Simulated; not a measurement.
# Phonons of FeMo2 in the C11b ordering, part 3 of 3

The plan: relax FeMo2 in the C11b ordering, check its phonons, and, if the lattice is stable, compute its Eliashberg function and ρ(T).

DFT PBEsol, scalar-relativistic, plane waves, PAW.

So far, highest frequency, solved or plainly interpolated (cm⁻¹): step 4 (lattice stability: q 2×2×2, k 6×6×6) 251. Also lowest on path (cm⁻¹): step 4 -118. The relaxed cell has a = 3.082, c = 8.846 Å (conventional setting).

The structure was built from a prototype and need not be the compound's stable phase.

## 5. Phonons: q 2×2×2, k 8×8×8

An imaginary mode on so few k-points may come from the sampling, so the phonons are repeated with another k mesh.

The input, input.yaml:

```yaml
crystal:
  lattice:
    - [3.082039735, 0.0, 0.0]
    - [0.0, 3.082039735, 0.0]
    - [1.5410198675, 1.5410198675, 4.4228997943]
  atoms:
    - { symbol: Fe, position: [0.0, 0.0, 0.0], spin: 2.26 }
    - { symbol: Mo, position: [0.6644011377, 0.6644011377, 0.6711977245] }
    - { symbol: Mo, position: [0.3355988623, 0.3355988623, 0.3288022755] }
kpoints:
  mp_grid: { grid: [8, 8, 8] }
hamiltonian:
  xc: pbesol
scf:
  occupations: { method: gaussian, width: 0.15 }
output:
  eigenvalues: true
  populations: true
magnetization:
  spin_polarized: true
phonons:
  method: dfpt
  qmesh: [2, 2, 2]
  temperatures: { t_max: 1000, t_step: 50 }
  qpath:
    path:
      - [[0.0, 0.0, 0.0], [0.5, 0.5, 0.5], [0.5, 0.5, 0.75], [0.5, 0.0, 0.5], [0.0, 0.0, 0.0], [0.0, 0.0, 0.5], [0.43930229, 0.0, 0.71965115]]
      - [[0.56069771, 0.0, 0.28034885], [0.0, 0.0, 0.0]]
      - [[0.5, 0.5, 0.5], [0.56069771, 0.43930229, 0.5]]
      - [[0.43930229, 0.43930229, 0.93930229], [0.0, 0.0, 0.5]]
    npoints: 10
```

The mesh is denser.

Started as:

```sh
$ dft run input.yaml --threads 4 --pin off --max-ram 8192MiB --backend cpu --events-out ev --progress --plain --runs-dir out
```

Numbers of over 12 decimals in the logs are rounded to 6 here.

Log:

```text
[...]
Crystal: 3 atoms, lattice volume = 42.013 Å³
Basis set: ecut = 420 eV, 827 PW (Γ), exchange–correlation on 72×72×72 points (8 copies of the dense FFT grid, shifted against one another)
Bands: 28, of which v1, the nominal top of the filled ones, is band 22 counted from 1 (21 counted from 0)
Symmetry: 16 space group operations
[...]
k-points: 59 of 512
[...]
Starting moments: Σ|m| = 2.26 μB on 1 of 3 sites
[...]
SCF 1 converged in 10 iterations: F = -14243.221251 eV  dr2 = 5.91e-8
[...]
SCF iter   9: F=-14243.221251 eV  HF=-14243.221251 eV  |F-HF|=0.00e0  |Δ(HF+E_count)|=  3.64e-12  Δρ=9.40e-9 (↑7.73e-9 ↓9.40e-9)  dr2=1.38e-13  dr2_m=1.00e-15  M=2.072 μB ∫|m|=2.287 μB  ethr=1.00e-12  ⟨swp⟩=3.0  Hψ=10823  notcnv=0
SCF 2 converged in 9 iterations: F = -14243.221251 eV  dr2 = 1.38e-13
[...]
SCF iter   8: F=-14243.221251 eV  HF=-14243.221251 eV  |F-HF|=1.82e-12  |Δ(HF+E_count)|=  1.82e-12  Δρ=3.75e-8 (↑3.34e-8 ↓3.75e-8)  dr2=1.82e-12  dr2_m=8.35e-15  M=2.072 μB ∫|m|=2.287 μB  ethr=1.00e-12  ⟨swp⟩=1.0  Hψ=7080  notcnv=0
SCF 3 converged in 8 iterations: F = -14243.221251 eV  dr2 = 1.82e-12
[...]
SCF converged after 9 iterations
Magnetization: 2.0724 μB (23.0362 up, 20.9638 down)
Absolute magnetization: 2.2887 μB (∫|ρ↑−ρ↓|, with the PAW one-centre terms)
[...]
Per-site moments (μB) at R_I (Å): [(2.045597, 1.080746), (0.034750, 1.080746), (0.034750, 1.080746)]
Free energy (F): -14243.221251 eV
[...]
Internal energy: -14243.183595 eV  (E = F + TS)
E sigma→0 (E₀):  -14243.202423 eV
Entropy (-TS):   -0.037656 eV (-12.552 meV/atom)
Fermi energy:    20.569184 eV
[...]
--- Band table (eV; the first three rows and the last of 118) ---
  k-point 0 ↑: bands = [... 18 lower, 18.4486, 18.4486, 20.4605, 20.4605, 20.6893, 21.1955, 21.2214, 21.2214, ... 2 higher]
  k-point 1 ↑: bands = [... 18 lower, 18.4241, 18.4241, 20.1004, 20.1004, 20.6415, 21.0906, 21.1662, 21.7343, ... 2 higher]
  k-point 2 ↑: bands = [... 18 lower, 18.3656, 18.3656, 19.6752, 19.6752, 20.5085, 20.8483, 20.8896, 22.5777, ... 2 higher]
  k-point 58 ↓: bands = [... 18 lower, 18.5508, 20.5464, 20.5464, 21.4702, 21.5889, 22.0301, 23.4034, 23.5005, ... 2 higher]
[...]
ASR residual: 2.836e-5 → 0.000e0 eV/Å²; symmetrization residual: 2.866e-6 eV/Å²
  ASR residual per site (eV/Å²): 2.84e-5 6.80e-6 6.80e-6
  Γ frequencies (cm⁻¹): 0.00 0.00 0.00 124.13 124.13 161.86 161.86 205.69 230.65
--- Phonons (arbitrary-q DFPT): 4 irreducible q on the 2×2×2 mesh ---
[...]
interpolated dispersion: 94 rows × 9 modes
[...]
--- Löwdin populations: 3 sites ---
  site symbol       q [e]    m [muB]
     0     Fe     15.5945     2.0527
     1     Mo     14.0397     0.0274
     2     Mo     14.0397     0.0274
  spilling = 0.007412 (of n_electrons = 44.000000)
```

Run time: 2.2 min. Hardware: 4 threads of Arm Neoverse V2, shared host; peak memory 1.4 GiB.

Numbers from this step:

```yaml
magnetization: 2.072 μB
absolute_magnetization: 2.289 μB
site_moments: 2.046, 0.03475, 0.03475 μB
share_of_imaginary_modes_in_the_plain_interpolation_between_solved_wavevectors: 0.0099
highest_frequency_solved_or_plainly_interpolated: 248.9 cm⁻¹
```

Solved on the 2×2×2 mesh alone; all other wavevectors are interpolated. Phonon branches along the path, in cm⁻¹:

```
     point  branch 1  branch 2  branch 3  branch 4  branch 5  branch 6  branch 7  branch 8  branch 9
         Γ         0         0         0       124       124       162       162       206       231
   halfway       104       123       125       128       181       187       193       214       227
         X       114       140       155       165       197       202       212       223       241
   halfway       118       143       146       177       183       204       212       229       240
         P       129       129       156       169       191       191       216       236       236
   halfway       124       129       150       155       161       169       222       228       238
         N        80       119       134       137       149       153       224       224       249
   halfway        88        97       108       143       148       152       161       213       237
         Γ         0         0         0       124       124       162       162       206       231
   halfway       -57       -57       102       102       110       154       154       186       230
         M       -94       -94        98        98       138       138       168       177       209
   halfway        12        88        90       131       143       146       167       198       217
         S        83       113       115       147       153       154       214       224       245
jump to S0        83       113       115       147       153       154       214       224       245
   halfway        90       106       114       140       151       156       171       223       237
         Γ         0         0         0       124       124       162       162       206       231
 jump to X       114       140       155       165       197       202       212       223       241
   halfway       115       140       155       164       194       201       213       224       241
         R       117       142       154       163       188       196       215       225       239
 jump to G       117       142       154       163       188       196       215       225       239
   halfway       104       118       128       130       135       163       183       204       219
         M       -94       -94        98        98       138       138       168       177       209
```

The phonon branches as a text plot (rows in cm⁻¹; labels by their first letter):

```
    242 |       *******  ********             *****    **
    227 |******* ****  *******   *******    ** *************
    213 |**************      *******    **** ***** **************
    199 |    ********         *     **     ** *        **  ***
    185 |   **      ***        *      *  **       *     **  * ***
    170 | ***     ** *****             *******         * *   ****
    156 |***    **** ******************     ***************** *
    142 | **   ******    *********     ******* * ****  ******  **
    127 |********    ****** ***   ***      *   ****  **  *******
    113 |   * *  ****     *********  **   *  *** * **  **   * *
     99 |  * *                ****    ******* *  ***        ** **
     85 | * *              ***  *           *****
     70 | **                     **  *             ***       *
     56 |                        *         **       **        *
     42 |**                       *                  **
     28 |*                         **                 *
     13 |                          *                  *
     -1 |                                                     *
    -15 |                           *
    -30 |                            *    *
    -44 |
    -58 |                             *    *                   *
    -72 |                              *  *                    *
    -87 |                               **                      *
         Γ        X  P      N      Γ    M     S|S     ΓR|G      M
```

Lowest modes at the softest wavevector of the mesh. The modes at q = (0.000, 0.000, 0.500) (shares of kinetic energy by element, %) (negative means imaginary):

```
mode  frequency (cm⁻¹)  Fe %  Mo %
   1             -93.9     0   100
   2             -93.9     0   100
   3              98.1     0   100
   4              98.1     0   100
   5             138.1   100     0
   6             138.1   100     0
```

Displacements in mode 2 (-93.9 cm⁻¹), the largest set to 1, in the home cell:
```
Fe1  0.00  0.12  0.00
Mo2  0.00 -1.00  0.00
Mo3  0.00  1.00  0.00
```

Displacements in mode 3 (98.1 cm⁻¹), the largest set to 1, in the home cell (x, y, z of the real part, then of the imaginary part):
```
Fe1  0.00  0.00  0.00  0.00  0.00  0.00
Mo2  0.31 -0.97  0.00 -0.71 -0.23  0.00
Mo3  0.31 -0.97  0.00 -0.71 -0.23  0.00
```

Phonopy on the run's constants, 19x19x13 mesh, Gaussian sigma 2.6 cm⁻¹. Table of modes by wavenumber; read off at these points; values in 1/cm⁻¹/cell:

```
wavenumber (cm⁻¹)       Fe       Mo
           -100.0        0   5.0e-6
            -90.0        0   4.4e-4
            -80.0   1.0e-5   9.7e-4
            -70.0   2.0e-5  0.00111
            -60.0   3.0e-5  0.00127
            -50.0   5.2e-5  0.00169
            -40.0   4.0e-5   7.7e-4
            -30.0   6.8e-5   9.4e-4
            -20.0   5.3e-5   7.8e-4
            -10.0   5.0e-5   6.8e-4
              0.0   3.0e-5   1.7e-4
             10.0   3.3e-5   3.3e-4
             20.0   1.6e-4  0.00109
             30.0   1.5e-4  0.00101
             40.0   3.4e-4  0.00253
             50.0   5.2e-4  0.00300
             60.0   5.8e-4  0.00442
             70.0   9.8e-4  0.00503
             80.0  0.00124  0.00933
             90.0  0.00206   0.0177
            100.0  0.00407   0.0324
            110.0  0.00814   0.0361
            120.0   0.0232   0.0523
            124.6   0.0281   0.0570
            130.0   0.0254   0.0512
            140.0   0.0335   0.0531
            150.0   0.0432   0.0458
            160.0   0.0267   0.0386
            170.0   0.0180   0.0330
            180.0   0.0107   0.0215
            190.0  0.00907   0.0197
            200.0  0.00856   0.0173
            210.0   0.0123   0.0243
            220.0   0.0277   0.0482
            222.1   0.0262   0.0482
            230.0   0.0284   0.0465
            231.4   0.0305   0.0449
            240.0   0.0144   0.0212
            250.0   0.0029  0.00435
            260.0        0        0
```

No LO-TO term; unit eigenvectors of the mass-weighted matrix. Modes at Γ, with each element's share of the kinetic energy:

```
mode  frequency (cm⁻¹)  symmetry  Fe %  Mo %
   1               0.0   unnamed    23    77
   2               0.0   unnamed    23    77
   3               0.0   unnamed    23    77
   4             124.1        Eg     0   100
   5             124.1        Eg     0   100
   6             161.9        Eu    77    23
   7             161.9        Eu    77    23
   8             205.7       A1g     0   100
   9             230.6       A2u    77    23
```

Displacements in mode 4 (124.1 cm⁻¹), the largest set to 1:
```
Fe1  0.00  0.00  0.00
Mo2  0.02 -1.00  0.00
Mo3 -0.02  1.00  0.00
```

Displacements in mode 9 (230.6 cm⁻¹), the largest set to 1:
```
Fe1  0.00  0.00  1.00
Mo2  0.00  0.00 -0.29
Mo3  0.00  0.00 -0.29
```

Among the solved wavevectors the lowest mode, translations apart, is -93.9 cm⁻¹, imaginary.

## 6. Coupling and resistivity: q 2×2×2, k 8×8×8, scattering 12×12×12

Phonons, couplings and the Boltzmann equation in one run.

input.yaml: that of step 5 with these lines changed.

```diff
@@ -31 +31,4 @@
     npoints: 10
+  electrical_resistivity:
+    mesh: [12, 12, 12]
+    temperatures: [20.0, 50.0, 77.0, 100.0, 150.0, 200.0, 300.0, 400.0, 600.0, 800.0]
```

Log:

```text
[the first part of the log is left out]
  E_ewald      = -5575.964967
  E_core_change = 0.597800  (= ΣΔE_core)
  E_smearing   = -0.037656  (= −TS)
  E_closure    = 0.000000  (closes the sum)
  Σ components = -14243.221251   (vs F -14243.221251, Δ=0.00e0)
--- Band table (eV; the first three rows and the last of 118) ---
  k-point 0 ↑: bands = ["-67.3983", "-40.3276", "-39.9901", "-33.5927", "-33.5927", "-33.5282", "-14.7537", "-14.4394", "-14.4394", "-13.8801", "-13.8341", "-13.8341", "12.8794", "16.3554", "16.3777", "16.4337", "16.9052", "18.2268", "18.4486", "18.4486", "20.4605", "20.4605", "20.6893", "21.1955", "21.2214", "21.2214", "21.2645", "23.5926"]
  k-point 1 ↑: bands = ["-67.3983", "-40.3242", "-39.9938", "-33.5927", "-33.5927", "-33.5279", "-14.7255", "-14.4426", "-14.4426", "-13.9107", "-13.8305", "-13.8305", "13.0444", "15.8745", "16.1066", "16.9485", "17.0164", "18.2616", "18.4241", "18.4241", "20.1004", "20.1004", "20.6415", "21.0906", "21.1662", "21.7343", "21.7343", "23.6665"]
  k-point 2 ↑: bands = ["-67.3983", "-40.3157", "-40.0031", "-33.5927", "-33.5927", "-33.5273", "-14.6471", "-14.4502", "-14.4502", "-13.9948", "-13.8219", "-13.8219", "13.5189", "15.4876", "15.6673", "16.7313", "17.6875", "18.3527", "18.3656", "18.3656", "19.6752", "19.6752", "20.5085", "20.8483", "20.8896", "22.5777", "22.5777", "23.8266"]
  k-point 58 ↓: bands = ["-65.0753", "-40.0873", "-40.0600", "-31.3308", "-31.3308", "-31.3043", "-14.8480", "-14.8480", "-14.3636", "-14.0911", "-13.9436", "-13.9436", "15.9126", "16.2153", "17.2947", "17.2947", "18.5193", "18.5193", "18.5508", "20.5464", "20.5464", "21.4702", "21.5889", "22.0301", "23.4034", "23.5005", "23.5294", "25.9879"]
--- Phonons (Γ-DFPT): 4 representative perturbations + reference (Σ response iterations 16) ---
  ASR residual: 1.522e-5 → 0.000e0 eV/Å²; symmetrization residual: 5.803e-8 eV/Å²
  ASR residual per site (eV/Å²): 1.52e-5 3.99e-6 3.99e-6
  Γ frequencies (cm⁻¹): 0.00 0.00 0.00 124.13 124.13 161.86 161.86 205.69 230.65
--- Phonons (arbitrary-q DFPT): 4 irreducible q on the 2×2×2 mesh ---
  q = [0.0000, 0.0000, 0.0000] (star 1, of the zone-centre solve; hermiticity 1.21e-8, symmetrization 2.28e-12): -0.00 0.00 0.00 124.13 124.13 161.86 161.86 205.69 230.65
  q = [0.0000, 0.0000, -0.5000] (star 1, 4 solved perturbations in 308 linear systems a pass and spin channel, the states on 95 of 512 k-point pairs; hermiticity 1.02e-8, symmetrization 1.69e-13): -93.86 -93.86 98.13 98.13 138.07 138.07 168.24 177.44 208.80
  q = [0.0000, -0.5000, 0.0000] (star 4, 6 solved perturbations on 150 of 512 k-point pairs; hermiticity 1.35e-8, symmetrization 5.33e-14): 79.47 119.41 133.95 137.11 148.92 153.42 223.52 223.61 248.87
  q = [-0.5000, -0.5000, 0.0000] (star 2, 4 solved perturbations in 490 linear systems a pass and spin channel, the states on 150 of 512 k-point pairs; hermiticity 2.50e-8, symmetrization 4.56e-13): 113.98 139.87 155.20 164.60 197.12 202.41 211.74 223.21 241.36
  sum rule: each row above includes the acoustic sum rule's correction from the zone centre's row sums; it moved no ω² by more than (0.27 cm⁻¹)²
  mesh force constants: q→R imaginary residual 1.63e-17; ASR residual 1.522e-5 → 0.000e0 eV/Å²; symmetrization residual 8.882e-15 eV/Å²
  interpolated dispersion: 94 rows × 9 modes
  density of states and harmonic sums: on the 22×22×14 q-mesh, interpolated from the force constants of a 2×2×2 supercell (no non-analytic term)
  largest difference from the sums on the solved wave vectors: F 9.84e-2 eV, S 1.45e-4 and C_V 4.65e-5 eV/K
  zero-point energy: 0.089199 eV/cell   skipped modes (ω ≤ 0): 176, of them read as no rigid motion or as one in doubt: 173 (8.737e-2 modes/cell left out, lowest -93.86 cm⁻¹)   left out of the sums: 9.76e-3 of the cell's modes: C_V's classical limit lies that fraction below 3 k_B per atom; for a crystal, a wire or a layer, F and S can be off by more, and a phonons.interpolated_qmesh denser along its periods is the remedy for the sampling
--- Löwdin populations: 3 sites ---
  site symbol       q [e]    m [muB]
     0     Fe     15.5945     2.0527
     1     Mo     14.0397     0.0274
     2     Mo     14.0397     0.0274
  spilling = 0.007412 (of n_electrons = 44.000000)
Error: electrical resistivity: the mode of lowest frequency at the wavevector [0.0000, 0.0000, -0.5000] is imaginary, -93.86 cm⁻¹ (written negative): the force constants describe an unstable lattice; relax the structure, enlarge phonons.supercell (under dfpt, kpoints.mp_grid), or, with a block electrical_resistivity or superconductivity, name a file of force constants under which the crystal is stable (phonons.electron_phonon_force_constants)
The harmonic force constants that this run solved are whole in <dir>
```

Run time: 2.7 min. Hardware: 4 threads; peak memory 1.4 GiB.

The run ended with an error.

The program's message: “electrical resistivity: the mode of lowest frequency at the wavevector [0.0000, 0.0000, -0.5000] is imaginary, -93.86 cm⁻¹ (written negative): the force constants describe an unstable lattice; relax t …”

The run stops because a mode is imaginary on the scattering mesh, where no scattering rate is defined; denser k meshes, other smearings and, between solved wavevectors, finer q meshes show whether the instability is real.

## 7. Outcome

* phonon run of the rows without a label of their own: PBEsol, q 2×2×2, k 8×8×8
* softest mode on the q mesh: -93.9 cm⁻¹ at q = (0, 0, 0.5)
* highest frequency, solved or plainly interpolated: 249 cm⁻¹

The lattice is dynamically unstable at this level: a mode at q = (0, 0, 0.5) is imaginary, 93.9i cm⁻¹, so no harmonic coupling constant or resistivity is defined for this structure. These meshes are coarse, and single modes of a metal can move by tens of cm⁻¹ with the k mesh. The magnetic order is the one that this small cell was started in and need not be the ground state. The structure was built by hand as an ordered model, and its stability against other phases was not tested.

[Logs are printed without paths, hosts, clocks, repeated set-up lines and the standing remarks that a program may print on its own settings, such as how far it seeks lower states.]

[Hosts, paths, dates, database ids (printed as entryN), source tags and the programs' standing remarks are cut or masked in the printed files.]
